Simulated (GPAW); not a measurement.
## Convergence test for NaLi2IrF6 (P1, 10 atoms in the cell)

```yaml
crystal:
  lattice:
    - [0.00000, 4.16965, 4.16965]
    - [4.16965, 0.00000, 4.16965]
    - [4.16965, 4.16965, 0.00000]
  atoms:
    - { symbol: Na, position: [0.50720, 0.49813, 0.49042] }
    - { symbol: Li, position: [0.24528, 0.25355, 0.24855] }
    - { symbol: Li, position: [0.75021, 0.75207, 0.74775] }
    - { symbol: Ir, position: [0.99391, 0.99106, 0.00289] }
    - { symbol: F, position: [0.24464, 0.24077, 0.76012] }
    - { symbol: F, position: [0.76093, 0.76889, 0.23536] }
    - { symbol: F, position: [0.75806, 0.23925, 0.24648] }
    - { symbol: F, position: [0.23933, 0.75830, 0.76746] }
    - { symbol: F, position: [0.24433, 0.75646, 0.24216] }
    - { symbol: F, position: [0.75610, 0.24152, 0.75884] }
```

Level of theory: PBEsol, GPAW PAW datasets PBEsol (made by gpaw-setup) (plane waves; GPAW).

The starting cell comes from a database of computed structures (which also holds hypothetical and non-ambient phases and stackings), without a prior relaxation at this level. Its atoms were displaced at random from the sites of space group no. 225. Spin-orbit coupling is off. In the base run, forces exceed 1 eV/Å.

Held fixed: mode = pw; ecut = 900 eV; xc = PBEsol; kpts = 3 3 3; mesh shift (steps) = 0 0 0; occupations.name = methfessel-paxton; occupations.width = 0.02 eV; occupations.order = 0; nbands = -4; convergence.bands = -2; symmetry.symmorphic = false; symmetry.tolerance = 0.0005; maxiter = 120. Moved along with it: convergence.energy, convergence.eigenstates.

ΔF is the free energy per atom less that of the last row (1e-07 e/electron).

```
convergence.density  ΔF (meV/atom)  largest force (eV/Å)  gap on the mesh (eV)  iterations
-------------------  -------------  --------------------  --------------------  ----------
0.01 e/electron              -0.02                 4.012                 1.637          12
0.001 e/electron              0.00                 4.028                 1.620          21
0.0001 e/electron             0.00                 4.028                 1.620          27
1e-06 e/electron              0.00                 4.028                 1.620          37
1e-07 e/electron              0.00                 4.028                 1.620          44
```

Energy within 5 meV/atom of the last row: from convergence.density = 0.01 e/electron on, the coarsest one.

Largest force within 0.01 eV/Å of the last row: from convergence.density = 0.001 e/electron on; the one before it is off by 0.015 eV/Å. The value it settles on is 4.028 eV/Å at this level of theory and with the other settings as held.

The gap is read on the k-point mesh of the run and can differ from the gap over the whole zone at this level.
